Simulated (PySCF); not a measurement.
Gas-phase reaction: BCl3 + F2 → BF2 + 3 Cl

Method: PySCF energies (xtb for GFN2) plus ideal-gas RRHO corrections (1 bar). 'Table' is the NASA 1993 thermochemical table (part measured, part estimated). After a fit of one offset per element over all species, the range-separated, M06-2X, PBE0/def2-QZVP and CCSD(T)/def2-TZVPP enthalpies, where run, lie to one side of the table for BF2 (+92 kJ/mol): a fault of the table's entry, another state or a shared error of the levels is possible; this was not checked at source. † marks an energy on the PBE0/def2-TZVP geometry and frequencies; other levels use their own. 6-31G* has spherical d functions here. Open shells (unrestricted): BF2 (multiplicity 2), Cl (multiplicity 2, electronic degeneracy 6); the rest are closed-shell singlets. GFN2 has no spin-polarisation term. Spin-orbit splitting is ignored; it lowers the true energy and changes the entropy of Cl. B3LYP is the form with VWN-RPA correlation. For this reaction the table lies outside the span of B3LYP, CCSD(T), M06-2X, MP2, PBE0, r2SCAN, ωB97M-V, ωB97X-V in their largest bases here; which side is off was not settled. The harmonic model lacks anharmonicity and excited electronic states, which grow with temperature; levels with a mode under 35 cm⁻¹ are left out. The table's entry may be an old estimate for BF2 (not checked at source).

| level | ΔH°(298 K), kJ | minus table | ΔG°(2500 K), kJ |
|---|---|---|---|
| table | 176.9 | - | -469.4 |
| B3LYP/6-31G* | 236.8 | 59.9 | -419.0 |
| B3LYP/def2-TZVP† | 231.4 | 54.5 | -425.9 |
| GFN2-xTB | 384.7 | 207.8 | -248.4 |
| HF/def2-TZVP† | -79.8 | -256.7 | -737.1 |
| M06-2X/def2-TZVP† | 246.8 | 69.9 | -410.5 |
| PBE/def2-TZVP† | 328.0 | 151.1 | -329.3 |
| PBE0/def2-SVP† | 286.7 | 109.8 | -370.6 |
| r2SCAN/def2-TZVP† | 280.8 | 103.9 | -376.5 |
